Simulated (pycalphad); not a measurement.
# Effect of Ti content in Mo-Ti

Computed with pycalphad from the COST 507 light-alloy database (1999), at 1 atm. The data set is of 1999 and partly superseded. Phase fractions are per mole of atoms. Kinetics are ignored, which matters at the lower temperatures.

| alloy | liquidus (°C) | first solid | solidus (°C) | phases at 727 °C |
|---|---|---|---|---|
| Mo-44.25Ti (at.%) | [?] | BCC_A2 | [?] | BCC_A2 1.00 |
| Mo-66.38Ti (at.%) | 2019 | BCC_A2 | 1899 | BCC_A2 1.00 |
| Mo-88.5Ti (at.%) | 1768 | BCC_A2 | 1735 | BCC_A2 1.00 |

**Question.** Fill in the missing entries.

**Answer.** 
- Mo-44.25Ti (at.%), liquidus (°C): 2255
- Mo-44.25Ti (at.%), solidus (°C): 2112

BCC_A2 is bcc.
